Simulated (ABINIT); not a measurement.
ABINIT 10.0.3, DFT, PBE, plane waves, JTH v2.0 PBE PAW: Li2BiO3 (from the phase in space group 65, mp-753162) (Li2O3Bi), 6 atoms. Basis and mesh were picked for this test and aren't claimed converged.

```
Property                                                              Result
----------------------------------------  ----------------------------------
cell                                      5.34, 5.34, 3.43 Å; 90, 90, 131.5°
task                                                                     scf
ecut                                                                 17.5 Ha
pawecutdg                                                              35 Ha
nband                                                                     24
k mesh (ngkpt)                                                         4×4×4
shiftk                                                                 0×0×0
nstep                                                                    100
tolvrs                                                                 1e-09
occopt                                                                     7
tsmear                                                              0.002 Ha
prtwf                                                                      0
prtden                                                                     0
paral_kgb                                                                  1
ranks over k-points and spins (np_spkpt)                                   2
ranks over bands (npband)                                                  1
ranks over FFT planes (npfft)                                              1
bands a rank in one block (bandpp)                                        24
wfoptalg                                                                 114
nline                                                            4 (default)
kptopt                                                           1 (default)
k-points after symmetry                                                   21
bands                                                                     24
symmetry operations                                                        8
```

Settings of this run: diemac = 12, iprcel = 0, iscf = 12, dielng = 1.07748; 2 ranks.

| iteration | deltaE (Ha) | residm | nres2 |
|---|---|---|---|
| 1 | -1.360E+02 | 7.527E-04 | 5.058E+01 |
| 2 | 1.506E-01 | 2.773E-04 | 4.108E+01 |
| 3 | 2.847E-02 | 4.573E-05 | 1.836E+01 |
| 4 | 2.065E-02 | 5.326E-06 | 1.361E+01 |
| 5 | 3.551E-03 | 2.156E-06 | 1.090E+01 |
| 6 | -1.648E-03 | 4.283E-06 | 1.378E+01 |
| 7 | -1.849E-02 | 5.908E-06 | 2.207E+01 |
| 8 | -2.963E-02 | 1.167E-05 | 3.563E+01 |
| 9 | -4.042E-02 | 4.159E-05 | 6.040E+01 |
| 10 | -9.807E-02 | 5.347E-05 | 9.253E+01 |
| 11 | -5.282E-02 | 1.772E-04 | 1.398E+02 |
| 12 | -2.098E-01 | 1.999E-04 | 1.919E+02 |
| 13 | -1.219E-03 | 3.361E-04 | 2.331E+02 |
| 14 | -2.105E-01 | 2.080E-04 | 2.755E+02 |
| … | … | … | … |
| 51 | 8.955E-02 | 3.504E-04 | 4.014E+02 |
| 52 | -8.930E-02 | 5.518E-04 | 4.013E+02 |
| 53 | 8.983E-02 | 3.502E-04 | 4.012E+02 |
| 54 | -8.950E-02 | 5.514E-04 | 4.013E+02 |
| 55 | 8.914E-02 | 3.503E-04 | 4.013E+02 |
| 56 | -8.944E-02 | 5.518E-04 | 4.014E+02 |
| 57 | 8.895E-02 | 3.505E-04 | 4.015E+02 |
| 58 | -8.915E-02 | 5.521E-04 | 4.014E+02 |
| … | … | … | … |
| 93 | 8.958E-02 | 3.503E-04 | 4.013E+02 |
| 94 | -8.935E-02 | 5.514E-04 | 4.013E+02 |
| 95 | 8.919E-02 | 3.502E-04 | 4.014E+02 |
| 96 | -8.940E-02 | 5.519E-04 | 4.014E+02 |
| 97 | 8.915E-02 | 3.502E-04 | 4.015E+02 |
| 98 | -8.929E-02 | 5.521E-04 | 4.013E+02 |
| 99 | 8.993E-02 | 3.501E-04 | 4.012E+02 |
| 100 | -8.950E-02 | 5.515E-04 | 4.012E+02 |

It was not converged within nstep = 100 iterations.

Task: Which change of settings makes this cycle converge?

Result: This is not unique; one that fits is iscf = 14 (20 SCF iterations), all else kept. With more settings changed, the fewest of all runs of this system: npulayit = 7 (default), diemix = 0.7 (default), iscf = 17 (default), dielng = 2 bohr (11). Counts are of single runs.
